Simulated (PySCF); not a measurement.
Gas-phase reaction: 3 O2 + 2 c-Si3H6 ⇌ 3 H3SiOH + Si3O3

Method: PySCF energies plus ideal-gas RRHO corrections (1 bar). † marks an energy on the PBE0/def2-TZVP geometry and frequencies; other levels use their own. MP2 and CCSD(T) freeze the core. Open shells (unrestricted): O2 (multiplicity 3); the rest are closed-shell singlets. c-Si3H6, H3SiOH, Si3O3: computed as isolated molecules; such fragments, hydroxides, amides, oligomers or adducts are transient or little studied in the gas. MP2 isn't extrapolated to the basis-set limit. CCSD(T) isn't extrapolated to the basis-set limit.

| level | ΔH°(298 K), kJ |
|---|---|
| BLYP/def2-TZVP† | -1949 |
| CCSD(T)/def2-TZVPP† | … |
| M06-2X/def2-TZVP† | -2155 |
| MP2/def2-SVP† | -1934 |
| PBE0/def2-TZVP | … |

Fill in the missing entries.


- CCSD(T)/def2-TZVPP†, ΔH°(298 K), kJ: -2085
- PBE0/def2-TZVP, ΔH°(298 K), kJ: -1883
